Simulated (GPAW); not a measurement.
GPAW 25.7.0, DFT, PBE, plane waves, PAW datasets of gpaw-data 1.0.1: Li3Cd (from the phase in space group 139, mp-975904), 4 atoms. Basis and mesh were picked for this test and aren't claimed converged.

| Property | Result |
|---|---|
| cell | 4.98, 4.98, 4.98 Å; 129.2, 129.2, 74.7° |
| task | scf |
| mode.name | pw |
| mode.ecut | 350 eV |
| xc | PBE |
| k mesh | 6×6×6 |
| kpts.gamma | true |
| occupations.name | fermi-dirac |
| occupations.width | 0.1 eV |
| convergence.density (electrons an electron) | 1e-05 |
| maxiter | 150 |
| parallel.kpt | 2 |
| parallel.band | 1 |
| parallel.domain | 1 |
| parallel.sl_auto | false |
| parallel.augment_grids | true |
| eigensolver.name | dav (default) |
| eigensolver.niter | 2 (default) |
| mixer.method | separate (default) |
| convergence.eigenstates (eV² an electron) | 4e-08 (default) |
| convergence.energy (eV an electron) | 0.0005 (default) |
| k-points after symmetry | 30 |
| bands | 13 |
| electrons | 15 |
| plane waves | 1100 |
| coarse grid | 24*24*24 |
| symmetry operations | 16 |

One run each.

All on 2 ranks. Base settings, kept where nothing else is said: mixer.beta = 0.05 (default), mixer.nmaxold = 5 (default), mixer.weight = 50 (default), mixer.backend = pulay (default). The settings tried:
- mixer.beta = 0.2, mixer.nmaxold = 8, mixer.weight = 10
- mixer.beta = 0.3, mixer.nmaxold = 3, mixer.weight = 1
- mixer.backend = fft
- mixer.nmaxold = 16, mixer.weight = 100
- mixer.beta = 0.2
- mixer.beta = 0.4, mixer.nmaxold = 8, mixer.weight = 1
- the base settings
- mixer.beta = 0.1
- mixer.beta = 0.6, mixer.nmaxold = 8, mixer.weight = 1
- mixer.beta = 0.2, mixer.backend = broyden
- mixer.backend = broyden
- mixer.beta = 0.1, mixer.nmaxold = 3, mixer.weight = 1

Question: Name the extremes by SCF iterations: fewest, most, and any that don't converge.

Answer: Fewest SCF iterations, with those close behind: mixer.beta = 0.6, mixer.nmaxold = 8, mixer.weight = 1 (10); mixer.beta = 0.4, mixer.nmaxold = 8, mixer.weight = 1 (11); mixer.beta = 0.3, mixer.nmaxold = 3, mixer.weight = 1 (12); mixer.beta = 0.2, mixer.nmaxold = 8, mixer.weight = 10 (13); mixer.beta = 0.2 (13). Most among those that reach the base run's result: mixer.backend = broyden (29). All converged.

```json
[
 {"setting": "mixer.beta = 0.6, mixer.nmaxold = 8, mixer.weight = 1", "SCF iterations": "10", "end": "converged"},
 {"setting": "mixer.beta = 0.4, mixer.nmaxold = 8, mixer.weight = 1", "SCF iterations": "11", "end": "converged"},
 {"setting": "mixer.beta = 0.3, mixer.nmaxold = 3, mixer.weight = 1", "SCF iterations": "12", "end": "converged"},
 {"setting": "mixer.beta = 0.2, mixer.nmaxold = 8, mixer.weight = 10", "SCF iterations": "13", "end": "converged"},
 {"setting": "mixer.beta = 0.2", "SCF iterations": "13", "end": "converged"},
 {"setting": "mixer.beta = 0.2, mixer.backend = broyden", "SCF iterations": "15", "end": "converged"},
 {"setting": "mixer.nmaxold = 16, mixer.weight = 100", "SCF iterations": "16", "end": "converged"},
 {"setting": "the base settings", "SCF iterations": "18", "end": "converged"},
 {"setting": "mixer.beta = 0.1", "SCF iterations": "19", "end": "converged"},
 {"setting": "mixer.beta = 0.1, mixer.nmaxold = 3, mixer.weight = 1", "SCF iterations": "22", "end": "converged"},
 {"setting": "mixer.backend = fft", "SCF iterations": "24", "end": "converged"},
 {"setting": "mixer.backend = broyden", "SCF iterations": "29", "end": "converged"}
]
```
